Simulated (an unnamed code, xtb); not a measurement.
Final energies of [Ga(Me)2(NH2)]+, multiplicity 2 in kcal/mol relative to the start "positions of C6 and N10 exchanged", each level at its own relaxed geometry (xtb for GFN2-xTB, else the unnamed code in def2-TZVP; the unnamed code runs unrestricted). A star marks a level that ends at another structure (bonds, symmetry or shape) than PBE0. A few starts can't show that the lowest structure is among them.

GFN2-xTB has no spin polarisation.

The structure taken as zero, at PBE0/def2-TZVP:

```xyz
12

Ga     0.1059    -0.3105     0.2981
C     -1.5277    -1.2301    -0.1484
H     -1.5351    -1.4962    -1.2080
H     -2.3898    -0.5892     0.0510
H     -1.6262    -2.1415     0.4414
C      1.6858    -0.2838     1.3555
H      1.0432     1.4171    -1.4767
H      0.2771     2.2610    -0.3132
H     -0.5900     1.5276    -1.4926
N      0.2163     1.4169    -0.8810
H      2.4379     0.4975     1.3006
H      1.9025    -1.0688     2.0734
```
Charge +1, spin multiplicity 2.

```json
[
 {"start": "positions of C6 and N10 exchanged", "ends at PBE0 as": "lost C–H, C–H, C–H, N–H …; formed C–H, C–H, H–N, H–N … (bonds: 2 C–Ga, 5 C–H, 1 Ga–N, 3 H–N) (Cs)", "GFN2-xTB": "0.0", "PBE": "0.0", "PBE0": "0.0"},
 {"start": "positions of Ga1 and N10 exchanged", "ends at PBE0 as": "lost Ga–C, Ga–C, N–H, N–H; formed Ga–H, Ga–H, C–N, C–N (bonds: 6 C–H, 2 C–N, 2 Ga–H, 1 Ga–N) (C2)", "GFN2-xTB": "-20.2", "PBE": "25.9", "PBE0": "[?]"},
 {"start": "all coordinates scaled by 0.88", "ends at PBE0 as": "same bonds (C2v)", "GFN2-xTB": "-10.1*", "PBE": "8.6*", "PBE0": "12.7"}
]
```

Estimate the withheld PBE0 energies.


- positions of Ga1 and N10 exchanged, PBE0: 27.3

* all coordinates scaled by 0.88, GFN2-xTB: same bonds (C2); against PBE0: Ga–N 1.86 against 2.04 Å; C–Ga 2.08 against 1.94 Å; sorted bond angles differing by up to 19°, perhaps another electronic state.
* all coordinates scaled by 0.88, PBE: same bonds (C2v); against PBE0: Ga–N 1.91 against 2.04 Å; C–Ga 1.99 against 1.94 Å; sorted bond angles differing by up to 17°, perhaps another electronic state.
